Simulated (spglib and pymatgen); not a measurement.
Space group P4/mmm (No. 123); a = b = 3.5236 Å, c = 10.5167 Å, α = β = γ = 90.00°

```json
[
 {"atom": "Al", "site": "2g", "symmetry": "4mm", "x": "0.0000", "y": "0.0000", "z": "0.3353"},
 {"atom": "V", "site": "1a", "symmetry": "4/mmm", "x": "0.0000", "y": "0.0000", "z": "0.0000"},
 {"atom": "Ni", "site": "1c", "symmetry": "4/mmm", "x": "0.5000", "y": "0.5000", "z": "0.0000"},
 {"atom": "Ni", "site": "2h", "symmetry": "4mm", "x": "0.5000", "y": "0.5000", "z": "0.3328"},
 {"atom": "Ni", "site": "4i", "symmetry": "2mm.", "x": "0.0000", "y": "0.5000", "z": "0.1635"},
 {"atom": "Ni", "site": "2e", "symmetry": "mmm.", "x": "0.0000", "y": "0.5000", "z": "0.5000"}
]
```

Problem. Do the factor-group analysis of the Γ-point phonons.

Solution. Point group 4/mmm, 12 atoms in the primitive cell, 36 modes. Γ = 3A1g + B1g + 4Eg + 6A2u + 2B2u + 8Eu. Acoustic: A2u + Eu. IR active: 5A2u + 7Eu. Raman active: 3A1g + B1g + 4Eg. Silent: 2B2u. (Labels as in phonopy's character tables, standard setting.)

Structure: Materials Project mp-1228540, relaxed with DFT. (spglib and pymatgen; tolerance 0.01 Å.)
